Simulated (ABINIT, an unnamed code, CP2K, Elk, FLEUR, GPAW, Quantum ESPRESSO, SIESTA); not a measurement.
# Code comparison for RbCl (Fm-3m, 2 atoms in the cell)

Self-consistent single point.

```yaml
crystal:
  lattice:
    - [0.00000, 3.22764, 3.22764]
    - [3.22764, 0.00000, 3.22764]
    - [3.22764, 3.22764, 0.00000]
  atoms:
    - { symbol: Rb, position: [0.00000, 0.00000, 0.00000] }
    - { symbol: Cl, position: [0.50000, 0.50000, 0.50000] }
```

Shared settings, as the unnamed code writes them: kpoints.mp_grid.grid = 9 9 9; scf.occupations.method = fermi_dirac; scf.occupations.width = 0.01 eV. Potentials and cutoffs stand in the table.

```tsv
code	model	pressure (GPa)	gap on the mesh (eV)	cutoff
ABINIT	PBEsol, PAW (JTH v2.0 PBE PAW, files made for PBE)	0.92	5.009	707 eV
unnamed code	PBEsol, default PAW files made with PBE	0.74	5.020	default
FLEUR	PBEsol, all-electron FLAPW (FLEUR), scalar-relativistic valence	–	5.021	Kmax 4 1/bohr
CP2K	PBEsol, GPW, DZVP-MOLOPT-SR-GTH basis, GTH-PBE potentials (GTH_POTENTIALS)	1.09	4.934	grid 500 Ry
Quantum ESPRESSO	PBEsol, GBRV 1.5 ultrasoft (PBESOL) pseudopotentials	0.72	5.021	40 Ry
GPAW	PBEsol, GPAW PAW datasets PBEsol (made by gpaw-setup)	0.72	5.019	550 eV
Elk	PBEsol, all-electron FP-LAPW, Elk's shipped species files, APW+lo basis with extra local orbitals	–	5.028	rgkmax 8
SIESTA	GGA PBEsol, numerical atomic orbitals TZP, PseudoDojo PBEsol standard norm-conserving potentials (rewritten from UPF to PSML)	1.07	4.859	grid 400 Ry
```

A dash marks a value that a program does not give, or that is left out as unsure.

Gaps are read on the mesh.

The spread over the programs that give each value: pressure within 0.37 GPa; gap on the mesh within 0.169 eV.

CP2K and SIESTA use small atom-centred bases, whose incompleteness enters pressures, forces and empty levels differently from a plane-wave cutoff. FLEUR and Elk treat all electrons, but the usual bases taken here (sphere radii, linearisation, local orbitals, empty states) were not tested for convergence, so the values are no reference for the others. The unnamed code's pressure is given at a fixed set of plane waves, as the other plane-wave codes print theirs. In the gap, SIESTA (by 0.160) lies more than 0.12 eV from the median of the plane-wave programs.

The starting cell comes from a database of computed structures (which also holds hypothetical and non-ambient phases and stackings), without a prior relaxation at this level. Its lattice was rescaled by a random factor within 2.5 % of one.

Keys are those of the unnamed code.
